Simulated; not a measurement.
Conformers of C3H6O2 (SMILES CCC(=O)O), B3LYP-D3(BJ)/def2-TZVP minima from an xTB search, which can miss the lowest.
Conformer 1 (charge 0, multiplicity 1):
```xyz
11

C     -1.4522     0.1846     0.2614
C     -0.2113    -0.3260    -0.4549
C      1.0735     0.1338     0.1846
O      1.1713     0.8314     1.1597
O      2.1561    -0.3395    -0.4802
H     -2.3522    -0.1746    -0.2386
H     -1.4762     1.2740     0.2739
H     -1.4738    -0.1550     1.2966
H     -0.1886    -0.0038    -1.4996
H     -0.1863    -1.4188    -0.4869
H      2.9398    -0.0061    -0.0159
```
Conformer 2 (charge 0, multiplicity 1):
```
atom    x (Å)    y (Å)    z (Å)
----  -------  -------  -------
C     -1.2217  -0.4834   0.3758
C     -0.3590   0.5793  -0.3166
C      1.1027   0.3920  -0.0073
O      1.7559   1.0623   0.7491
O      1.6268  -0.6682  -0.6715
H     -1.0944  -0.4415   1.4584
H     -2.2754  -0.3146   0.1526
H     -0.9560  -1.4843   0.0364
H     -0.4986   0.5224  -1.3978
H     -0.6348   1.5774   0.0192
H      2.5546  -0.7414  -0.3982
```

Frozen-core correlation. MP2 and its Hartree–Fock in cc-pVQZ are density fitted.

Programs: an electronic-structure code. Each number belongs to the level named beside it.

The energy of conformer 2 above conformer 1 is E(conformer 2) − E(conformer 1). Total energies (hartree):

| level | conformer 2 | conformer 1 |
|---|---|---|
| HF/cc-pVTZ | -266.9494155 | -266.9510661 |
| MP2/cc-pVTZ | -267.9247308 | -267.9262599 |
| HF/cc-pVQZ | -266.9687624 | -266.9702880 |
| MP2/cc-pVQZ | -268.0129586 | -268.0143840 |
| MP2/cc-pVDZ | -267.6510454 | -267.6528607 |
| CCSD(T)/cc-pVDZ | -267.7142153 | -267.7161005 |

**Question.** Work out the energy of conformer 2 above conformer 1 at the basis-set limit: extrapolate the MP2 correlation part as X⁻³, take Hartree–Fock from the larger set, and add the CCSD(T) − MP2 difference of cc-pVDZ.

**Answer.** 
1. Differences (1 hartree = 627.509 kcal/mol): HF/cc-pVTZ 1.036; MP2/cc-pVTZ 0.959; HF/cc-pVQZ 0.957; MP2/cc-pVQZ 0.894; MP2/cc-pVDZ 1.139; CCSD(T)/cc-pVDZ 1.183.
2. Correlation parts, MP2 less HF: -0.076 in cc-pVTZ (X = 3), -0.063 in cc-pVQZ (X = 4).
3. Limit (4³·(-0.063) − 3³·(-0.076))/(4³ − 3³) = -0.053; with HF/cc-pVQZ it gives 0.904.
4. CCSD(T) less MP2 in cc-pVDZ: 0.044.
Result: 0.95 kcal/mol, against 0.96 at MP2/cc-pVTZ. It is an estimate of this method's limit, not of the exact value.
